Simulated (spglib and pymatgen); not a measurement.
An unreduced description of a crystal follows.

```
Sr3Co(CN)3
1.0
    8.71568     0.00000     5.43335
    8.71568     0.00000     0.00000
    4.35784     7.54800     5.43335
C Co N Sr
6 2 6 6
Direct
  0.07704   0.58214   0.58249
  0.12563   0.23063   0.03390
  0.28006   0.47630   0.87947
  0.47714   0.42771   0.18239
  0.23147   0.82781   0.42806
  0.87996   0.63073   0.27957
  0.26188   0.61255   0.39764
  0.09522   0.44589   0.06431
  0.20102   0.98363   0.45851
  0.72414   0.75610   0.43539
  0.63296   0.30234   0.02657
  0.95167   0.55169   0.70786
  0.15608   0.07481   0.00345
  0.40543   0.50675   0.75410
  0.49395   0.08667   0.66558
  0.86315   0.97177   0.79638
  0.73600   0.40637   0.42353
  0.30140   0.21382   0.35813
  0.62110   0.65207   0.03843
  0.05570   0.84462   0.10383
```

Task: Determine the space group and list the independent atoms.

Result: Hexagonal, point group 6/m, Pearson symbol hP20; the primitive cell holds 20 atoms. Sites, in one of the equivalent choices of origin:

Space group P6₃/m (No. 176); a = b = 8.7157 Å, c = 5.4333 Å, α = β = 90.00°, γ = 120.00°

```tsv
atom	site	symmetry	x	y	z
Sr	6h	m..	0.3729	0.3075	0.2500
Co	2c	-6..	0.3333	0.6667	0.2500
C	6h	m..	0.1485	0.4514	0.2500
N	6h	m..	0.0231	0.2956	0.2500
```

Coordinates from mp-862670 of the Materials Project (computed, not measured). Worked out with spglib and pymatgen to 0.01 Å.
